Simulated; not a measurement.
**Quick settings and what they miss: Li3Hg (I4/mmm, 4 atoms in the cell)**

Self-consistent single point.

```xyz
4
Lattice="-2.0587 2.0587 3.7609 2.0587 -2.0587 3.7609 2.0587 2.0587 -3.7609" Properties=species:S:1:pos:R:3 pbc="T T T"
Li     0.0000     2.0587     1.8804
Li     2.0587     0.0000     1.8804
Li     0.0000     0.0000     3.7609
Hg     0.0000     0.0000     0.0000
```

Computed with PBEsol, default PAW files made with PBE (plane waves).

Base settings: basis.ecutwfc = 420 eV; kpoints.mp_grid.grid = 8 8 8; hamiltonian.xc = pbesol; hamiltonian.pseudopotentials = {kind: paw} (the program's default PAW files); scf.occupations.method = cold; scf.occupations.width = 0.05 eV.

Tight run (finer mesh or higher cutoff; not a proven limit): basis.ecutwfc: 420 eV → 590 eV; kpoints.mp_grid.grid: 8 8 8 → 11 11 11; scf.convergence.dr2_threshold: default (1e-07 eV) → 1e-09 eV. It gave Fermi level (on the code's own zero) 7.15 eV; pressure 1.70 GPa.

Quick runs, as changes from the base:
- A: the base itself
- B: basis.ecutwfc: 420 eV → 295 eV; kpoints.mp_grid.grid: 8 8 8 → 4 4 4; scf.convergence.dr2_threshold: default (1e-07 eV) → 0.001 eV
- C: basis.ecutwfc: 420 eV → 210 eV; kpoints.mp_grid.grid: 8 8 8 → 4 4 4; scf.occupations.method: cold → gaussian; scf.occupations.width: 0.05 eV → 0.2 eV; kpoints.mp_grid.shift: default → 0.5 0.5 0.5
- D: basis.ecutwfc: 420 eV → 295 eV; hamiltonian.xc: pbesol → lda; kpoints.mp_grid.shift: default → 0.5 0.5 0.5; scf.convergence.dr2_threshold: default (1e-07 eV) → 0.001 eV [LDA (PW92)]
- E: basis.ecutwfc: 420 eV → 335 eV; kpoints.mp_grid.grid: 8 8 8 → 6 6 6; scf.occupations.width: 0.05 eV → 0.136 eV; kpoints.mp_grid.shift: default → 0.5 0.5 0.5; scf.convergence.dr2_threshold: default (1e-07 eV) → 0.0001 eV
- F: basis.ecutwfc: 420 eV → 250 eV; kpoints.mp_grid.grid: 8 8 8 → 1 1 1; hamiltonian.xc: pbesol → lda [LDA (PW92)]

Energies are extrapolated to zero smearing width, which holds to low order in the width alone.

Dashes: energy of D, F, another energy zero.

† marks runs with another functional, U, potentials or spin treatment: their distance from the tight run is not a convergence error alone.

The count of work is k-points × plane waves × bands × iterations; it is no time. 

Pressures in the table are the program's without its Pulay estimate, at a fixed set of plane waves; the tight run's value above holds the estimate.

The starting cell comes from a database of computed structures (which also holds hypothetical and non-ambient phases and stackings), without a prior relaxation at this level. Its lattice was rescaled by a random factor within 2.5 % of one.

```csv
run,energy less tight (meV/atom),pressure less tight (GPa),count of work / tight
A,-0.5,-0.02,0.21
B,69.6,-4.36,0.019
C,1952.4,-101.75,0.016
D†,–,-6.84,0.080
E,8.6,-0.55,0.048
F†,–,-22.01,0.0020
```

Among the runs at the tight run's level, the energy misses run from 0.5 to 1952.4 meV/atom.

Keys are those of the program.
